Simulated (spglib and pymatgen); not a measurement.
# Sr2GeN2: one structure

An unreduced description of a crystal follows.

```
Sr2GeN2
1.0
   -3.27076    12.44088    -3.59850
    1.74802    -9.28131     7.73424
    4.63570     3.21265     2.80756
Ge N Sr
4 8 8
Direct
  0.21483   0.09670   0.42861
  0.73469   0.25694   0.38889
  0.23469   0.61656   0.38889
  0.71483   0.73708   0.42861
  0.39556   0.73907   0.06715
  0.89556   0.45617   0.06715
  0.05396   0.89747   0.75035
  0.63477   0.27714   0.58873
  0.55396   0.61457   0.75035
  0.31475   0.07650   0.22877
  0.81475   0.95712   0.22877
  0.13477   0.39652   0.58873
  0.02306   0.08281   0.81215
  0.92646   0.27083   0.00535
  0.42646   0.98621   0.00535
  0.61887   0.87943   0.62053
  0.33065   0.47421   0.19697
  0.52306   0.36743   0.81215
  0.11887   0.76243   0.62053
  0.83065   0.59121   0.19697
```

### Question
Reduce this cell to its standard setting and name the space group.

### Answer
Orthorhombic, point group mmm, Pearson symbol oS40; the primitive cell holds 20 atoms. Sites, in one of the equivalent choices of origin:

Space group Cmce (No. 64); a = 5.423 Å, b = 11.374 Å, c = 12.207 Å, α = 90.00°, β = 90.00°, γ = 90.00°

```json
[
 {"atom": "Sr", "site": "8f", "symmetry": "m..", "x": "0.0000", "y": "0.1441", "z": "0.0585"},
 {"atom": "Sr", "site": "8f", "symmetry": "m..", "x": "0.0000", "y": "0.4517", "z": "0.1423"},
 {"atom": "Ge", "site": "8f", "symmetry": "m..", "x": "0.0000", "y": "0.2599", "z": "0.3202"},
 {"atom": "N", "site": "8f", "symmetry": "m..", "x": "0.0000", "y": "0.1600", "z": "0.4403"},
 {"atom": "N", "site": "8f", "symmetry": "m..", "x": "0.0000", "y": "0.4208", "z": "0.3586"}
]
```

Structure: Materials Project mp-568338, relaxed with DFT. By spglib and pymatgen, symprec 0.01 Å.
